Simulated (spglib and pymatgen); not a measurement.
Space group I4/mcm (No. 140); a = b = 10.560 Å, c = 4.853 Å, α = β = γ = 90.00°

```tsv
atom	site	symmetry	x	y	z
Ti	16k	m..	0.0798	0.1930	0.0000
Co	4a	422	0.0000	0.0000	0.2500
Bi	8h	m.2m	0.3592	0.1408	0.0000
```

Task: How many optical modes are there at Γ, of which symmetry, and which show in IR and Raman spectra?

Result: Point group 4/mmm, 14 atoms in the primitive cell, 42 modes. Γ = 3A1g + 4A2g + 3B1g + 3B2g + 4Eg + A1u + 3A2u + 2B1u + B2u + 7Eu. Acoustic: A2u + Eu. IR active: 2A2u + 6Eu. Raman active: 3A1g + 3B1g + 3B2g + 4Eg. Silent: 4A2g + A1u + 2B1u + B2u. (Labels as in phonopy's character tables, standard setting.)

Structure: Materials Project mp-567883, relaxed with DFT. Analysis: spglib and pymatgen, 0.01 Å.
